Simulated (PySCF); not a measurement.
Gas-phase reaction: (CH₃)₃N = NH₃ + 3 CH₂

Method: PySCF energies plus ideal-gas RRHO corrections (1 bar). † marks an energy on the PBE0/def2-TZVP geometry and frequencies; other levels use their own. 6-31G* has spherical d functions here. Open shells (unrestricted): CH₂ (multiplicity 3); the rest are closed-shell singlets. B3LYP is the form with VWN-RPA correlation. The harmonic model lacks anharmonicity and excited electronic states, which grow with temperature; levels with a mode under 35 cm⁻¹ are left out. Internal rotation in (CH₃)₃N is treated as a harmonic vibration of one conformer, which makes the entropy rough.

ΔH° and ΔS° at 298 K: B3LYP/def2-TZVP† 1118 kJ, 490 J/K; BLYP/def2-TZVP† 1108 kJ, 490 J/K; HF/6-31G* 768 kJ, 494 J/K; HF/def2-TZVP† 730 kJ, 490 J/K; M06-2X/def2-TZVP† 1145 kJ, 490 J/K; PBE0/def2-TZVP 1141 kJ, 490 J/K.

With the heat capacities included, give log10 K (1 bar) at 500, 600, 1200, 1600, 2500 K from B3LYP/def2-TZVP†, BLYP/def2-TZVP†, HF/6-31G*, HF/def2-TZVP†, M06-2X/def2-TZVP†, PBE0/def2-TZVP.


```json
[
 {"T (K)": "500", "B3LYP/def2-TZVP†": "-90.9", "BLYP/def2-TZVP†": "-89.9", "HF/6-31G*": "-54.1", "HF/def2-TZVP†": "-50.4", "M06-2X/def2-TZVP†": "-93.7", "PBE0/def2-TZVP": "-93.3"},
 {"T (K)": "600", "B3LYP/def2-TZVP†": "-71.3", "BLYP/def2-TZVP†": "-70.4", "HF/6-31G*": "-40.6", "HF/def2-TZVP†": "-37.6", "M06-2X/def2-TZVP†": "-73.6", "PBE0/def2-TZVP": "-73.3"},
 {"T (K)": "1200", "B3LYP/def2-TZVP†": "-22.4", "BLYP/def2-TZVP†": "-22.0", "HF/6-31G*": "-6.8", "HF/def2-TZVP†": "-5.5", "M06-2X/def2-TZVP†": "-23.6", "PBE0/def2-TZVP": "-23.4"},
 {"T (K)": "1600", "B3LYP/def2-TZVP†": "-10.3", "BLYP/def2-TZVP†": "-10.0", "HF/6-31G*": "1.5", "HF/def2-TZVP†": "2.3", "M06-2X/def2-TZVP†": "-11.2", "PBE0/def2-TZVP": "-11.1"},
 {"T (K)": "2500", "B3LYP/def2-TZVP†": "2.3", "BLYP/def2-TZVP†": "2.6", "HF/6-31G*": "10.1", "HF/def2-TZVP†": "10.4", "M06-2X/def2-TZVP†": "1.8", "PBE0/def2-TZVP": "1.9"}
]
```
